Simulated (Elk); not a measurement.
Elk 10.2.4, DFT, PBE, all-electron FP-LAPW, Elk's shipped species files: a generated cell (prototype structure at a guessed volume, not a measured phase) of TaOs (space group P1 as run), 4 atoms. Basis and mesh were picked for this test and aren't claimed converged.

```yaml
cell: 4.41, 4.41, 4.41 Å; 60, 60, 60°
task: ground state
xctype: 20
swidth: 0.004 Hartree
k mesh (ngridk): 6×6×6
maxscl: 100
rgkmax: 7 (default)
empty states an atom (nempty): 4 (default)
epspot (Hartree): 1e-06 (default)
epsengy (Hartree): 0.0001 (default)
k-points after symmetry: 216
largest_matrix_size: 287
valence_states: 73
```

Settings of this run: mixtype = 3, mixsdb = 5, broydpm = [0.4, 0.15], tefvit = true; 4 threads, 1 BLAS thread.

| loop | total energy (Hartree) | RMS change in potential |
|---|---|---|
| 1 | -64623.5711978 | - |
| 2 | -65807.2931821 | 0.1497454131 |
| 3 | -65827.6312808 | 0.1287375656 |
| 4 | -65846.1927692 | 0.1101824840 |
| 5 | -65848.9017949 | 0.1400228822 |
| 6 | -65847.9633486 | 0.1344465801 |
| 7 | -65846.6163638 | 0.1307009293 |
| 8 | -65843.4566946 | 0.1954738714 |
| 9 | -65826.3986771 | 0.1850539377 |
| 10 | -65824.6609945 | 0.1694387078 |
| 11 | -65826.9514998 | 0.2103122862 |
| 12 | -65822.5598274 | 0.1455708930 |
| 13 | -65821.0500453 | 0.9228140882E-01 |
| 14 | -65817.7873676 | 0.1738817139E-01 |
| … | … | … |
| 51 | -65816.6317189 | 0.9731845318E-04 |
| 52 | -65816.6303788 | 0.9151859501E-04 |
| 53 | -65816.6325931 | 0.9343872885E-04 |
| 54 | -65816.6317188 | 0.8840979802E-04 |
| 55 | -65816.6147523 | 0.3365686403E-04 |
| 56 | -65816.6251039 | 0.7684921379E-04 |
| 57 | -65816.6307913 | 0.9768387681E-04 |
| 58 | -65816.6185463 | 0.5961293628E-04 |
| … | … | … |
| 93 | -65816.6008983 | 0.1110729617E-04 |
| 94 | -65816.5985715 | 0.5342440242E-05 |
| 95 | -65816.5990505 | 0.4128040590E-05 |
| 96 | -65816.5997501 | 0.5165469583E-05 |
| 97 | -65816.6001284 | 0.6354127490E-05 |
| 98 | -65816.6002586 | 0.6743430559E-05 |
| 99 | -65816.6026210 | 0.1520269379E-04 |
| 100 | -65816.6082431 | - |

The run ended without self-consistency in 100 loops.

**Question.** Which change of settings makes this cycle converge?

**Answer.** Several could match; the one computed here: tefvit = false (default) (19 self-consistent loops), all else kept. Counts are of single runs.
